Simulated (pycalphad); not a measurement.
Source of the numbers: pycalphad with the COST 507 light-alloy database (1999); pressure 1 atm. These are 1990s assessments: newer ones move some temperatures and phases. Kinetics are ignored, which matters at the lower temperatures.

Molar enthalpy of Al-3.65Ti (at.%) in equilibrium (SER reference):

```
T (K)  H (kJ/mol)              phases
-----  ----------  ------------------
1850        54.67              liquid
1775        52.26              liquid
1700        49.84              liquid
1625        47.43              liquid
1550        45.02              liquid
1475        42.62              liquid
1400        40.22              liquid
1325        36.47  liquid + AL3M_D022
1250        33.20  liquid + AL3M_D022
1175        30.31  liquid + AL3M_D022
1100        27.63  liquid + AL3M_D022
1025        25.08  liquid + AL3M_D022
950         22.60  liquid + AL3M_D022
875         11.09     fcc + AL3M_D022
800          8.66     fcc + AL3M_D022
725          6.35     fcc + AL3M_D022
650          4.13     fcc + AL3M_D022
575          1.99     fcc + AL3M_D022
500         -0.07     fcc + AL3M_D022
```

Cooling from 1400 K to 875 K, across the freezing range, releases 29.1 kJ/mol, or 1050 J/g. The slope is 32 J/(mol K) in the liquid and 32 J/(mol K) just below the solidus, where it includes any heat of precipitation. Liquidus 1391 K, solidus 938 K. Changes were sought between steps of 75 K, so a narrower field can be missed.

Database names, with the compositions (at.%) that they take in these runs: AL3M_D022: Al 75 Ti 25.
